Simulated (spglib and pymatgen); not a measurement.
**La5Pb3 structure problem**

```yaml
crystal:
  lattice:
    - [9.58984, 0.00000, 0.00000]
    - [-4.79492, 8.30505, 0.00000]
    - [0.00000, 0.00000, 7.14015]
  atoms:
    - { symbol: La, position: [0.66667, 0.33333, 0.50000] }
    - { symbol: La, position: [0.33333, 0.66667, 0.50000] }
    - { symbol: La, position: [0.33333, 0.66667, 0.00000] }
    - { symbol: La, position: [0.66667, 0.33333, 0.00000] }
    - { symbol: La, position: [0.75637, 0.75637, 0.25000] }
    - { symbol: La, position: [0.24363, 0.24363, 0.75000] }
    - { symbol: La, position: [0.00000, 0.75637, 0.75000] }
    - { symbol: La, position: [0.00000, 0.24363, 0.25000] }
    - { symbol: La, position: [0.24363, 0.00000, 0.25000] }
    - { symbol: La, position: [0.75637, 0.00000, 0.75000] }
    - { symbol: Pb, position: [0.39284, 0.39284, 0.25000] }
    - { symbol: Pb, position: [0.60716, 0.60716, 0.75000] }
    - { symbol: Pb, position: [0.00000, 0.39284, 0.75000] }
    - { symbol: Pb, position: [0.00000, 0.60716, 0.25000] }
    - { symbol: Pb, position: [0.60716, 0.00000, 0.25000] }
    - { symbol: Pb, position: [0.39284, 0.00000, 0.75000] }
```

Task: Write the same structure as an XYZ file.

Result: 
```xyz
16
Lattice="9.5898 0.0000 0.0000 -4.7949 8.3050 0.0000 0.0000 0.0000 7.1402" Properties=species:S:1:pos:R:3 pbc="T T T"
La     4.7949     2.7683     3.5701
La     0.0000     5.5367     3.5701
La     0.0000     5.5367     0.0000
La     4.7949     2.7683     0.0000
La     3.6267     6.2817     1.7850
La     1.1682     2.0234     5.3551
La    -3.6267     6.2817     5.3551
La    -1.1682     2.0234     1.7850
La     2.3364     0.0000     1.7850
La     7.2535     0.0000     5.3551
Pb     1.8836     3.2626     1.7850
Pb     2.9113     5.0425     5.3551
Pb    -1.8836     3.2626     5.3551
Pb    -2.9113     5.0425     1.7850
Pb     5.8226     0.0000     1.7850
Pb     3.7673     0.0000     5.3551
```

Coordinates from mp-1105896 of the Materials Project (computed, not measured). Worked out with spglib and pymatgen to 0.01 Å.
